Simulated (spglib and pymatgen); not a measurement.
Hf2Al4C5: a form to analyse

```
CELL_PARAMETERS angstrom
      1.66930     0.96377    13.61569
     -1.66930     0.96377    13.61569
      0.00000    -1.92754    13.61569
ATOMIC_POSITIONS crystal
  Hf 0.36595 0.36595 0.36595
  Hf 0.63405 0.63405 0.63405
  Al 0.91150 0.91150 0.91150
  Al 0.08850 0.08850 0.08850
  Al 0.18938 0.18938 0.18938
  Al 0.81062 0.81062 0.81062
  C  0.26742 0.26742 0.26742
  C  0.73258 0.73258 0.73258
  C  0.00000 0.00000 0.00000
  C  0.13600 0.13600 0.13600
  C  0.86400 0.86400 0.86400
```

### Question
Give the reciprocal lattice vectors (with 2π) and the volume of the Brillouin zone.

### Answer
rows in 1/Å:
```
 1.8820   1.0866   0.1538
-1.8820   1.0866   0.1538
 0.0000  -2.1731   0.1538
```

Zone volume 1.887 Å⁻³.

### Question
Reduce the Γ-centred 15×15×15 Monkhorst–Pack mesh by symmetry and time reversal: how many points are left?

### Answer
344 of 3375.

Coordinates from mp-568991 of the Materials Project (computed, not measured). (spglib and pymatgen; tolerance 0.01 Å.)
